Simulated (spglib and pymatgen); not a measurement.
An unreduced description of a crystal follows.

```yaml
crystal:
  lattice:
    - [0.16641, 2.47224, -2.26873]
    - [-3.58140, 1.72519, 9.07964]
    - [7.33695, -6.61724, 0.78976]
  atoms:
    - { symbol: C, position: [0.73851, 0.57858, 0.05482] }
    - { symbol: C, position: [0.73851, 0.73633, 0.56373] }
    - { symbol: C, position: [0.73851, 0.23633, 0.06373] }
    - { symbol: C, position: [0.73851, 0.07858, 0.55482] }
    - { symbol: H, position: [0.73851, 0.90745, 0.05927] }
    - { symbol: H, position: [0.73851, 0.40745, 0.55927] }
    - { symbol: Zr, position: [0.73851, 0.15745, 0.80927] }
    - { symbol: Zr, position: [0.73851, 0.82983, 0.80356] }
    - { symbol: Zr, position: [0.73851, 0.48507, 0.81498] }
    - { symbol: Zr, position: [0.73851, 0.65745, 0.30927] }
    - { symbol: Zr, position: [0.73851, 0.32983, 0.30356] }
    - { symbol: Zr, position: [0.73851, 0.98507, 0.31498] }
```

**Question.** Reduce this cell to its standard setting and name the space group.

**Answer.** Trigonal, point group -3m, Pearson symbol hP6; the primitive cell holds 6 atoms. Sites, in one of the equivalent choices of origin:

Space group P-3m1 (No. 164); a = 3.360 Å, b = 3.360 Å, c = 8.024 Å, α = 90.00°, β = 90.00°, γ = 120.00°

```csv
atom,site,symmetry,x,y,z
Zr,1b,-3m.,0.0000,0.0000,0.5000
Zr,2d,3m.,0.3333,0.6667,0.1781
H,1a,-3m.,0.0000,0.0000,0.0000
C,2d,3m.,0.6667,0.3333,0.3244
```

The structure is the DFT-relaxed one (GGA, GGA+U or r2SCAN) of Materials Project entry mp-1215581. Analysis: spglib and pymatgen, 0.01 Å.
